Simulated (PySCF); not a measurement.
Gas-phase reaction: 2 GaH + GaF3 → 3 GaF + 2 H

Computed with PySCF and rigid-rotor harmonic-oscillator thermochemistry at 1 bar. † marks an energy on the PBE0/def2-TZVP geometry and frequencies; other levels use their own. MP2 and CCSD(T) freeze the core. 6-31G* has spherical d functions here. Open shells (unrestricted): H (multiplicity 2); the rest are closed-shell singlets. B3LYP is the form with VWN-RPA correlation. Ga: all electrons, no relativistic terms. GaH: computed as isolated molecules; such fragments, hydroxides, amides, oligomers or adducts are transient or little studied in the gas. MP2 isn't extrapolated to the basis-set limit; its ΔH°(298 K) is 195.6 kJ in def2-SVP and 196.0 kJ in def2-TZVPP. CCSD(T) isn't extrapolated to the basis-set limit; its ΔH°(298 K) is 212.4 kJ in def2-SVP and 221.7 kJ in def2-TZVPP. The harmonic model lacks anharmonicity and excited electronic states, which grow with temperature; levels with a mode under 35 cm⁻¹ are left out.

```csv
level,"ΔE electronic, kJ","ΔH°(298 K), kJ","ΔS°(298 K), J/K","ΔG°(1000 K), kJ"
B3LYP/6-31G*,186,170,220,-56
BLYP/def2-TZVP†,160,143,221,-84
CCSD(T)/def2-TZVPP†,239,222,221,-5
MP2/def2-SVP†,213,196,221,-31
MP2/def2-TZVPP†,214,196,221,-31
r2SCAN/def2-TZVP†,209,191,221,-36
```
ΔH° is lowest at BLYP/def2-TZVP† and highest at CCSD(T)/def2-TZVPP†. No reference value is set beside these.
